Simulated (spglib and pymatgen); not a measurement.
Space group P6₃mc (No. 186); a = b = 4.5026 Å, c = 7.2734 Å, α = β = 90.00°, γ = 120.00°

```json
[
 {"atom": "Dy", "site": "2a", "symmetry": "3m.", "x": "0.0000", "y": "0.0000", "z": "0.4952"},
 {"atom": "Cu", "site": "2b", "symmetry": "3m.", "x": "0.3333", "y": "0.6667", "z": "0.3215"},
 {"atom": "Sn", "site": "2b", "symmetry": "3m.", "x": "0.6667", "y": "0.3333", "z": "0.2259"}
]
```

Problem. Generate every atomic position in the conventional cell.

Solution. 6 atoms, in fractional coordinates:

```tsv
atom	x	y	z
Dy	0.0000	0.0000	0.4952
Dy	0.0000	0.0000	0.9952
Cu	0.3333	0.6667	0.3215
Cu	0.6667	0.3333	0.8215
Sn	0.3333	0.6667	0.7259
Sn	0.6667	0.3333	0.2259
```

Coordinates from mp-22188 of the Materials Project (computed, not measured). (spglib and pymatgen; tolerance 0.01 Å.)
